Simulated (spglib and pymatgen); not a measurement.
**V3P in P4₂/n**

Space group P4₂/n, origin choice 1 (No. 86); a = b = 9.299 Å, c = 4.721 Å, α = β = γ = 90.00°

```csv
atom,site,symmetry,x,y,z
V,8g,1,0.0101,0.1478,0.7369
V,8g,1,0.2846,0.1957,0.0098
V,8g,1,0.5831,0.0915,0.0184
P,8g,1,0.0202,0.2081,0.2344
```

The cell is strained by +3 % along [100]; perpendicular directions and fractional coordinates are kept.

Task: What space group results, and how do the sites split?

Result: Monoclinic, point group 2/m (order 4, from 8), Pearson symbol mP32. (No energy is implied.) Sites in one of the equivalent settings:

Space group P2/c (No. 13); a = 9.2990 Å, b = 4.7214 Å, c = 13.3495 Å, α = γ = 90.00°, β = 134.15°

```json
[
 {"atom": "V", "site": "4g", "symmetry": "1", "x": "0.1579", "y": "0.5131", "z": "0.3978"},
 {"atom": "V", "site": "4g", "symmetry": "1", "x": "0.1377", "y": "0.0131", "z": "0.7399"},
 {"atom": "V", "site": "4g", "symmetry": "1", "x": "0.5197", "y": "0.2402", "z": "0.0543"},
 {"atom": "V", "site": "4g", "symmetry": "1", "x": "0.0889", "y": "0.7402", "z": "0.0346"},
 {"atom": "V", "site": "4g", "symmetry": "1", "x": "0.5084", "y": "0.7316", "z": "0.1669"},
 {"atom": "V", "site": "4g", "symmetry": "1", "x": "0.3253", "y": "0.2316", "z": "0.1585"},
 {"atom": "P", "site": "4g", "symmetry": "1", "x": "0.2282", "y": "0.0156", "z": "0.4581"},
 {"atom": "P", "site": "4g", "symmetry": "1", "x": "0.1879", "y": "0.4844", "z": "0.2298"}
]
```

Structure: Materials Project mp-18350, relaxed with DFT. By spglib and pymatgen, symprec 0.01 Å.
